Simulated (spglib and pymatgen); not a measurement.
## KRb2ScI6 structure problem

A powder of KRb₂ScI₆ is cubic.

Simulated powder pattern, Cu Kα, λ = 1.54184 Å (kinematic, ideal powder, no thermal factors, no anomalous dispersion; the 18 strongest lines at most, above 1 %, up to 2θ = 90°):

```json
[
 {"2θ (°)": "12.26", "I/Imax (%)": "6.5"},
 {"2θ (°)": "14.17", "I/Imax (%)": "13"},
 {"2θ (°)": "24.67", "I/Imax (%)": "100"},
 {"2θ (°)": "28.56", "I/Imax (%)": "75"},
 {"2θ (°)": "31.18", "I/Imax (%)": "4.8"},
 {"2θ (°)": "37.37", "I/Imax (%)": "9.4"},
 {"2θ (°)": "40.83", "I/Imax (%)": "53"},
 {"2θ (°)": "48.28", "I/Imax (%)": "42"},
 {"2θ (°)": "50.58", "I/Imax (%)": "18"},
 {"2θ (°)": "52.25", "I/Imax (%)": "6.3"},
 {"2θ (°)": "56.54", "I/Imax (%)": "6.7"},
 {"2θ (°)": "59.11", "I/Imax (%)": "7.8"},
 {"2θ (°)": "65.03", "I/Imax (%)": "15"},
 {"2θ (°)": "66.94", "I/Imax (%)": "20"},
 {"2θ (°)": "74.33", "I/Imax (%)": "14"},
 {"2θ (°)": "79.26", "I/Imax (%)": "8.5"},
 {"2θ (°)": "79.70", "I/Imax (%)": "10"},
 {"2θ (°)": "89.78", "I/Imax (%)": "5.5"}
]
```

Task: What lattice and cell parameters give these lines?

Result: Centring F, a = 12.503 Å, b = 12.503 Å, c = 12.503 Å, α = 90.00°, β = 90.00°, γ = 90.00°. Lines: 12.26° (111), 14.17° (200), 24.67° (222), 28.56° (400), 31.18° (331), 37.37° (511)+(333), 40.83° (440), 48.28° (622), 50.58° (444), 52.25° (551)+(711), 56.54° (731)+(553), 59.11° (800), 65.03° (662), 66.94° (840), 74.33° (844), 79.26° (951)+(773), 79.70° (10 2 2)+(666), 89.78° (955)+(11 3 1). The structure behind the pattern has space group Fm-3m (No. 225); the lines alone need not fix it.

The structure is the DFT-relaxed one (GGA, GGA+U or r2SCAN) of Materials Project entry mp-1110633. Analysis: spglib and pymatgen, 0.01 Å.
